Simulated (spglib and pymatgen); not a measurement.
**CaNiP2O7 in P-1**

Space group P-1 (No. 2); a = 6.460 Å, b = 6.560 Å, c = 6.692 Å, α = 66.31°, β = 87.34°, γ = 82.55°

```
atom  site  symmetry       x       y       z
----  ----  --------  ------  ------  ------
Ca      2i         1  0.8571  0.2710  0.1741
Ni      2i         1  0.3523  0.9002  0.2235
P       2i         1  0.1433  0.2285  0.7516
P       2i         1  0.3735  0.3575  0.3319
O       2i         1  0.2221  0.3897  0.5204
O       2i         1  0.0273  0.8992  0.2795
O       2i         1  0.5895  0.2537  0.4385
O       2i         1  0.3750  0.5989  0.1618
O       2i         1  0.0679  0.3839  0.8626
O       2i         1  0.3307  0.0502  0.8670
O       2i         1  0.2731  0.2054  0.2539
```

Question: Expand the sites to the full conventional cell.

Answer: 22 atoms, in fractional coordinates:

```
atom       x       y       z
----  ------  ------  ------
Ca    0.1429  0.7290  0.8259
Ca    0.8571  0.2710  0.1741
Ni    0.3523  0.9002  0.2235
Ni    0.6477  0.0998  0.7765
P     0.1433  0.2285  0.7516
P     0.8567  0.7715  0.2484
P     0.3735  0.3575  0.3319
P     0.6265  0.6425  0.6681
O     0.2221  0.3897  0.5204
O     0.7779  0.6103  0.4796
O     0.0273  0.8992  0.2795
O     0.9727  0.1008  0.7205
O     0.4105  0.7463  0.5615
O     0.5895  0.2537  0.4385
O     0.3750  0.5989  0.1618
O     0.6250  0.4011  0.8382
O     0.0679  0.3839  0.8626
O     0.9321  0.6161  0.1374
O     0.3307  0.0502  0.8670
O     0.6693  0.9498  0.1330
O     0.2731  0.2054  0.2539
O     0.7269  0.7946  0.7461
```

The structure is the DFT-relaxed one (GGA, GGA+U or r2SCAN) of Materials Project entry mp-19057. Analysis: spglib and pymatgen, 0.01 Å.
